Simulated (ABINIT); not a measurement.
Worked example: self-consistent single point of Be2C (Fm-3m, 3 atoms in the cell) in ABINIT

Method: PBE, norm-conserving pseudopotentials (PseudoDojo nc-sr-05 PBE standard) (plane waves; ABINIT).

Input as run:

```
# Be2C, PseudoDojo nc-sr-05 PBE standard
pp_dirpath "./"
pseudos "Be.upf, C.upf"
acell 3.0688434303 3.0688434303 3.0688434303 Angstrom
rprim
        -0.0000000000    0.7071067812    0.7071067812
         0.7071067812   -0.0000000000    0.7071067812
         0.7071067812    0.7071067812   -0.0000000000
natom 3
ntypat 2
znucl 4 6
typat 1 1 2
xcart
         2.0503528452    2.0503528452    2.0503528452
         6.1510585357    6.1510585357    6.1510585357
         0.0000000000    0.0000000000    0.0000000000
ecut 44
occopt 3
tsmear 0.05 eV
nband 11
kptopt 1
ngkpt 7 7 7
nshiftk 1
shiftk 0 0 0
nstep 50
toldfe 1.0e-09
prtwf 0
prtden 0
prtvol 1
enunit 1
```

Output, abridged:

```
 Symmetries : space group Fm -3 m (#225); Bravais cF (face-center cubic)

 -outvars: echo values of preprocessed input variables --------
            acell      5.7992736280E+00  5.7992736280E+00  5.7992736280E+00 Bohr
             ecut      4.40000000E+01 Hartree
           enunit           1
              ixc     -101130
         kptrlatt        7    0    0      0    7    0      0    0    7
          kptrlen      4.05949154E+01
            natom           3
            nband          11
            ngfft          36      36      36
             nkpt          20
            nstep          50
             nsym          48
           ntypat           2
           occopt           3
            rprim     -0.0000000000E+00  7.0710678120E-01  7.0710678120E-01
                       7.0710678120E-01 -0.0000000000E+00  7.0710678120E-01
                       7.0710678120E-01  7.0710678120E-01 -0.0000000000E+00
          spgroup         225
           toldfe      1.00000000E-09 Hartree
           tsmear      1.83746627E-03 Hartree
            typat      1  1  2
             xred      2.5000000000E-01  2.5000000000E-01  2.5000000000E-01
                       7.5000000000E-01  7.5000000000E-01  7.5000000000E-01
                       0.0000000000E+00  0.0000000000E+00  0.0000000000E+00
            znucl        4.00000    6.00000

== DATASET  1 ==================================================================

 Real(R)+Recip(G) space primitive vectors, cartesian coordinates (Bohr,Bohr^-1):
 R(1)=  0.0000000  4.1007057  4.1007057  G(1)= -0.1219302  0.1219302  0.1219302
 R(2)=  4.1007057  0.0000000  4.1007057  G(2)=  0.1219302 -0.1219302  0.1219302
 R(3)=  4.1007057  4.1007057  0.0000000  G(3)=  0.1219302  0.1219302 -0.1219302
 Unit cell volume ucvol=  1.3791319E+02 bohr^3
 Angles (23,13,12)=  6.00000000E+01  6.00000000E+01  6.00000000E+01 degrees

 getcut: wavevector=  0.0000  0.0000  0.0000  ngfft=  36  36  36
         ecut(hartree)=     44.000   => boxcut(ratio)=   2.07892

12 -101130 1 -1 1358                          pspcod,pspxc,lmax,lloc,mmax
     nproj     2     2

12 -101130 1 -1 1248                          pspcod,pspxc,lmax,lloc,mmax
     nproj     2     2

   1.26108872E+02                                ecore*ucvol(ha*bohr**3)

_setup2: Arith. and geom. avg. npw (full set) are    1922.160    1922.147

--- !BeginCycle
solver: {iscf: 7, nstep: 50, nline: 4, wfoptalg: 0, }
tolerances: {toldfe: 1.00E-09, }
...

     iter   Etot(hartree)      deltaE(h)  residm     vres2
 ETOT  1  -33.885253763349    -3.389E+01 1.503E-01 2.668E+02
 ETOT  2  -33.941595795632    -5.634E-02 2.783E-02 9.991E+01
 ETOT  3  -33.959270996426    -1.768E-02 2.495E-03 4.314E-01
 ETOT  4  -33.959331176927    -6.018E-05 3.772E-04 7.281E-03
 ETOT  5  -33.959332074645    -8.977E-07 1.696E-04 1.005E-04
 ETOT  6  -33.959332082175    -7.530E-09 5.293E-04 6.449E-07
 ETOT  7  -33.959332082246    -7.082E-11 1.689E-04 1.611E-08
 ETOT  8  -33.959332082248    -2.146E-12 5.034E-04 8.877E-11

 At SCF step    8, etot is converged :
  for the second time, diff in etot=  2.146E-12 < toldfe=  1.000E-09

 Cartesian components of stress tensor (hartree/bohr^3)
  sigma(1 1)=  2.60491810E-05  sigma(3 2)=  0.00000000E+00
  sigma(2 2)=  2.60491810E-05  sigma(3 1)=  0.00000000E+00
  sigma(3 3)=  2.60491810E-05  sigma(2 1)=  0.00000000E+00

 ----iterations are completed or convergence reached----

 reduced coordinates (array xred) for    3 atoms
       0.250000000000      0.250000000000      0.250000000000
       0.750000000000      0.750000000000      0.750000000000
       0.000000000000      0.000000000000      0.000000000000
 cartesian forces (eV/Angstrom) at end:
    1     -0.00000000000000     0.00000000000000     0.00000000000000
    2      0.00000000000000    -0.00000000000000    -0.00000000000000
    3     -0.00000000000000     0.00000000000000     0.00000000000000
 frms,max,avg= 3.4341652E-28 5.9792639E-28   0.000E+00  0.000E+00  0.000E+00 e/A
 length scales=  5.799273627972  5.799273627972  5.799273627972 bohr
              =  3.068843430300  3.068843430300  3.068843430300 angstroms
 Fermi (or HOMO) energy (eV) =   8.63278   Average Vxc (eV)= -11.86166
 Eigenvalues (   eV  ) for nkpt=  20  k points:
 kpt#   1, nband= 11, wtk=  0.00292, kpt=  0.0000  0.0000  0.0000 (reduced coord)
 -91.68349  -91.64832   -7.02782    7.94583    7.94583    7.94583   12.10408   12.10408
  12.10408   14.62091   21.09073
 prteigrs : prtvol=0 or 1, do not print more k-points.

--- !EnergyTerms
comment             : Components of total free energy in Hartree
kinetic             :  2.17099553156722E+01
hartree             :  4.82851390811630E+00
xc                  : -7.10776493062157E+00
Ewald energy        : -1.86717089529846E+01
psp_core            :  9.14407619350722E-01
local_psp           : -1.75994097484475E+01
non_local_psp       : -1.80333252922865E+01
internal            : -3.39593320812010E+01
'-kT*entropy'       : -1.04711661254738E-09
total_energy        : -3.39593320822481E+01
total_energy_eV     : -9.24080420919267E+02
band_energy         : -1.30208921280939E+01
...

-Cartesian components of stress tensor (GPa)         [Pressure= -7.6639E-01 GPa]
- sigma(1 1)=  7.66393237E-01  sigma(3 2)=  0.00000000E+00
- sigma(2 2)=  7.66393237E-01  sigma(3 1)=  0.00000000E+00
- sigma(3 3)=  7.66393237E-01  sigma(2 1)=  0.00000000E+00

 Calculation completed.
```

The run converged in 8 iterations.

The starting cell has typed, rounded lattice constants, without a prior relaxation at this level.
